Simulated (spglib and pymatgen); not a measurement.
CaSmAl$_{4}$ in F-43m

Space group F-43m (No. 216); a = 7.990 Å, b = 7.990 Å, c = 7.990 Å, α = 90.00°, β = 90.00°, γ = 90.00°

```csv
atom,site,symmetry,x,y,z
Ca,4d,-43m,0.7500,0.7500,0.7500
Sm,4a,-43m,0.0000,0.0000,0.0000
Al,16e,.3m,0.3750,0.3750,0.3750
```

All Sm atoms are moved by 0.15 Å along [100], the rest is kept.

Problem. Which space group has the crystal after this change?

Solution. Orthorhombic, point group mm2 (order 4, from 24), Pearson symbol oI12. (No energy is implied.) Sites in one of the equivalent settings:

Space group Imm2 (No. 44); a = b = 5.650 Å, c = 7.990 Å, α = β = γ = 90.00°

```csv
atom,site,symmetry,x,y,z
Ca,2b,mm2,0.0000,0.5000,0.2500
Sm,2a,mm2,0.0000,0.0000,0.0188
Al,4c,.m.,0.2500,0.0000,0.3750
Al,4d,m..,0.0000,0.2500,0.6250
```

The structure is the DFT-relaxed one (GGA, GGA+U or r2SCAN) of Materials Project entry mp-1227030. (spglib and pymatgen; tolerance 0.01 Å.)
